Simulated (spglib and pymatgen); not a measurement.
## Rb12Sn2As6O structure problem

Space group P-3m1 (No. 164); a = 11.9802 Å, b = 11.9802 Å, c = 6.1237 Å, α = 90.00°, β = 90.00°, γ = 120.00°

```json
[
 {"atom": "Rb", "site": "6i", "symmetry": ".m.", "x": "0.1160", "y": "0.2319", "z": "0.2712"},
 {"atom": "Rb", "site": "6i", "symmetry": ".m.", "x": "0.0866", "y": "0.5433", "z": "0.2494"},
 {"atom": "Sn", "site": "2d", "symmetry": "3m.", "x": "0.6667", "y": "0.3333", "z": "0.2488"},
 {"atom": "As", "site": "6i", "symmetry": ".m.", "x": "0.4188", "y": "0.2094", "z": "0.2480"},
 {"atom": "O", "site": "1b", "symmetry": "-3m.", "x": "0.0000", "y": "0.0000", "z": "0.5000"}
]
```

List the strongest reflections for neutron radiation (λ = 1.5401 Å).

Simulated powder pattern, neutron, λ = 1.5401 Å (kinematic, ideal powder, no thermal factors, coherent scattering alone; the 30 strongest lines at most, above 1 %, up to 2θ = 90°):

```csv
2θ (°),I/Imax (%),hkl
16.79,5.1,(0 1 -1 1)+(1 0 -1 1)
25.73,11,(3 0 -3 0)
29.13,27,(0002)
29.63,100,(3 0 -3 1)+(0 3 -3 1)
29.80,10,(2 2 -4 0)
39.25,16,(3 0 -3 2)+(0 3 -3 2)
42.16,6.3,(2 2 -4 2)
42.52,9.5,(1 4 -5 1)+(4 1 -5 1)
45.37,36,(3 3 -6 0)
51.96,35,(0 3 -3 3)+(3 0 -3 3)
54.83,42,(3 3 -6 2)
55.13,27,(0 6 -6 1)+(6 0 -6 1)
57.40,10,(5 2 -7 1)+(2 5 -7 1)
60.40,8.5,(0004)
61.05,5.1,(4 1 -5 3)+(1 4 -5 3)
61.52,5.1,(0 6 -6 2)+(6 0 -6 2)
68.16,8.8,(7 1 -8 0)
68.79,4.9,(2 2 -4 4)
71.41,18,(6 0 -6 3)+(0 6 -6 3)
73.40,7.1,(2 5 -7 3)+(5 2 -7 3)
74.08,25,(6 3 -9 1)+(3 6 -9 1)
75.79,10,(1 7 -8 2)+(7 1 -8 2)
78.67,29,(3 3 -6 4)
79.66,7.0,(6 3 -9 2)+(3 6 -9 2)
80.00,7.8,(5 5 -10 0)
83.67,16,(0 3 -3 5)+(3 0 -3 5)
83.82,9.6,(9 0 -9 0)
87.29,11,(5 5 -10 2)
87.54,14,(2 8 -10 1)+(8 2 -10 1)
88.78,20,(3 6 -9 3)+(6 3 -9 3)
```

Coordinates from mp-1219774 of the Materials Project (computed, not measured). Analysis: spglib and pymatgen, 0.01 Å.
